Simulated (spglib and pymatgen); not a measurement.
```cif
data_Ca2Ge4Mn4
_chemical_formula_sum 'Ca2 Mn4 Ge4'
_space_group_name_H-M_alt 'I4/mmm'
_space_group_IT_number 139
_space_group_name_Hall '-I 4 2'
_cell_length_a 4.20373
_cell_length_b 4.20373
_cell_length_c 10.95671
_cell_angle_alpha 90.000
_cell_angle_beta 90.000
_cell_angle_gamma 90.000
loop_
_atom_site_label
_atom_site_type_symbol
_atom_site_symmetry_multiplicity
_atom_site_Wyckoff_symbol
_atom_site_fract_x
_atom_site_fract_y
_atom_site_fract_z
_atom_site_occupancy
Ca1 Ca 2 a 0.00000 0.00000 0.00000 1
Mn1 Mn 4 d 0.00000 0.50000 0.25000 1
Ge1 Ge 4 e 0.00000 0.00000 0.38190 1
```

**Question.** Do the factor-group analysis of the Γ-point phonons.

**Answer.** Point group 4/mmm, 5 atoms in the primitive cell, 15 modes. Γ = A1g + B1g + 2Eg + 3A2u + 3Eu. Acoustic: A2u + Eu. IR active: 2A2u + 2Eu. Raman active: A1g + B1g + 2Eg. Silent: none. (Labels as in phonopy's character tables, standard setting.)

**Question.** Which tensor components does the point group allow?

**Answer.** 
```
Quantity                                                                                Value
------------------------  -------------------------------------------------------------------
Point group                                                                             4/mmm
Centre of inversion                                                                       yes
Chiral (Sohncke) group                                                                     no
Spontaneous polarisation                                                            forbidden
Dielectric tensor                                       2 independent; non-zero ε11, ε22, ε33
Piezoelectric tensor                                                                 all zero
Elastic tensor            6 independent; non-zero C11, C12, C13, C22, C23, C33, C44, C55, C66
```

(Cartesian frame: a along x, b in the xy plane; Voigt indices.)

Coordinates from mp-19824 of the Materials Project (computed, not measured). By spglib and pymatgen, symprec 0.01 Å.
